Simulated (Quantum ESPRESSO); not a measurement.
Field gradients of K$_{3}$ScBr$_{6}$ from a PBE PAW density (pw.x of a modified build of Quantum ESPRESSO, JTH datasets) with the all-electron reconstruction of Petrilli and co-workers. The input of pw.x:

```
&CONTROL
  calculation = 'scf'
  prefix = 'x'
  pseudo_dir = './pseudo'
  outdir = './out'
  tprnfor = .true.
/
&SYSTEM
  ibrav = 0
  nat = 10
  ntyp = 3
  ecutwfc = 40
  ecutrho = 160
  occupations = 'fixed'
  nbnd = 44
/
&ELECTRONS
  conv_thr = 1e-11
/
ATOMIC_SPECIES
K 39.098 K.GGA_PBE-JTH.UPF
Sc 44.956 Sc.GGA_PBE-JTH.UPF
Br 79.904 Br.GGA_PBE-JTH.UPF
CELL_PARAMETERS angstrom
   -0.000000000000     5.641440750000     5.812393500000
    5.641440750000    -0.000000000000     5.812393500000
    5.641440750000     5.641440750000     0.000000000000
ATOMIC_POSITIONS crystal
K      0.750000000000     0.750000000000     0.750000000000
K      0.250000000000     0.250000000000     0.250000000000
K      0.500000000000     0.500000000000     0.500000000000
Sc    -0.000000000000     0.000000000000    -0.000000000000
Br     0.767920859400     0.232079140600     0.232079140600
Br     0.232079140600     0.767920859400     0.767920859400
Br     0.232079140600     0.767920859400     0.232079140600
Br     0.767920859400     0.232079140600     0.767920859400
Br     0.229720836500     0.229720836500     0.770279163500
Br     0.770279163500     0.770279163500     0.229720836500
K_POINTS automatic
4 4 4 0 0 0
```
The cell was made here from a computed Materials Project entry: strained by +2 % along the cube axis and by -1 % across it, atoms relaxed (PBE without dispersion, pw.x of Quantum ESPRESSO, symmetry kept). The parent is K3ScBr6 in Fm-3m; whether this form has been observed was not checked. Stability against distortions was not tested. The run has no spin polarisation.

Vzz is the sum of three terms, each taken along its main axis: the smooth valence density, the ions (nucleus and frozen core) with the augmentation charges of all other spheres, and the all-electron minus smooth density in the atom's own sphere. The split hangs on the datasets.  Cores are frozen. Against all-electron runs on small test molecules, this scheme's |Vzz| missed by +10 % on K, −11 % on Sc, −5 % on Br.

```csv
site,smooth valence density,ions and other spheres,own sphere,Vzz (a.u.)
K2 (atom 3),0.026,-0.021,___,___
Sc (atom 4),0.016,-0.017,___,___
"Br1 (atoms 5, 6, 7, 8)",-0.175,0.200,___,___
"Br2 (atoms 9, 10)",-0.155,0.182,___,___
```

Problem. Fill in the missing entries.

Solution. 
- K2 (atom 3), own sphere: 0.068
- K2 (atom 3), Vzz (a.u.): 0.072
- Sc (atom 4), own sphere: 0.104
- Sc (atom 4), Vzz (a.u.): 0.104
- Br1 (atoms 5, 6, 7, 8), own sphere: 0.964
- Br1 (atoms 5, 6, 7, 8), Vzz (a.u.): 0.989
- Br2 (atoms 9, 10), own sphere: 1.073
- Br2 (atoms 9, 10), Vzz (a.u.): 1.100
